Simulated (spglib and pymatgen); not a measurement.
```yaml
crystal:
  lattice:
    - [5.28212, -2.23216, 0.00000]
    - [5.28212, 2.23216, 0.00000]
    - [-5.05438, 0.00000, 5.30727]
  atoms:
    - { symbol: Ca, position: [0.54192, 0.54192, 0.79209] }
    - { symbol: Ca, position: [0.45683, 0.45683, 0.20800] }
    - { symbol: Zn, position: [0.16689, 0.16689, 0.60598] }
    - { symbol: Ga, position: [0.83998, 0.83998, 0.39711] }
    - { symbol: Ga, position: [0.83476, 0.83476, 0.77885] }
    - { symbol: Ga, position: [0.15963, 0.15963, 0.21798] }
```

**Question.** Give the reciprocal lattice vectors (with 2π) and the volume of the Brillouin zone.

**Answer.** rows in 1/Å:
```
 0.5948  -1.4074   0.5664
 0.5948   1.4074   0.5664
 0.0000   0.0000   1.1839
```

Zone volume 1.982 Å⁻³.

**Question.** Reduce the Γ-centred 6×6×4 Monkhorst–Pack mesh by symmetry and time reversal: how many points are left?

**Answer.** 47 of 144.

Structure: Materials Project mp-1227660, relaxed with DFT. Analysis: spglib and pymatgen, 0.01 Å.
